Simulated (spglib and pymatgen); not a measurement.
Space group Pnma (No. 62); a = 6.091 Å, b = 3.673 Å, c = 7.060 Å, α = β = γ = 90.00°

| atom | site | symmetry | x | y | z |
|---|---|---|---|---|---|
| Mn | 4c | .m. | 0.4686 | 0.2500 | 0.1787 |
| Ni | 4c | .m. | 0.1425 | 0.7500 | 0.0603 |
| Ge | 4c | .m. | 0.2413 | 0.2500 | 0.8741 |

In the conventional cell, repeated periodically, the Mn atom at (0.4686, 0.2500, 0.1787) of the first cell is replaced by Sc; no atom relaxes.

Problem. What space group results, and how do the sites split?

Solution. Monoclinic, point group m (order 2, from 8), Pearson symbol mP12. (No energy is implied.) Sites in one of the equivalent settings:

Space group Pm (No. 6); a = 6.091 Å, b = 3.673 Å, c = 7.060 Å, α = β = γ = 90.00°

```json
[
 {"atom": "Mn", "site": "1a", "symmetry": "m", "x": "0.9686", "y": "0.0000", "z": "0.3213"},
 {"atom": "Mn", "site": "1b", "symmetry": "m", "x": "0.0314", "y": "0.5000", "z": "0.6787"},
 {"atom": "Mn", "site": "1b", "symmetry": "m", "x": "0.5314", "y": "0.5000", "z": "0.8213"},
 {"atom": "Sc", "site": "1a", "symmetry": "m", "x": "0.4686", "y": "0.0000", "z": "0.1787"},
 {"atom": "Ni", "site": "1b", "symmetry": "m", "x": "0.6425", "y": "0.5000", "z": "0.4397"},
 {"atom": "Ni", "site": "1a", "symmetry": "m", "x": "0.3575", "y": "0.0000", "z": "0.5603"},
 {"atom": "Ni", "site": "1a", "symmetry": "m", "x": "0.8575", "y": "0.0000", "z": "0.9397"},
 {"atom": "Ni", "site": "1b", "symmetry": "m", "x": "0.1425", "y": "0.5000", "z": "0.0603"},
 {"atom": "Ge", "site": "1b", "symmetry": "m", "x": "0.7587", "y": "0.5000", "z": "0.1259"},
 {"atom": "Ge", "site": "1a", "symmetry": "m", "x": "0.2413", "y": "0.0000", "z": "0.8741"},
 {"atom": "Ge", "site": "1a", "symmetry": "m", "x": "0.7413", "y": "0.0000", "z": "0.6259"},
 {"atom": "Ge", "site": "1b", "symmetry": "m", "x": "0.2587", "y": "0.5000", "z": "0.3741"}
]
```

Coordinates from mp-20007 of the Materials Project (computed, not measured). Worked out with spglib and pymatgen to 0.01 Å.
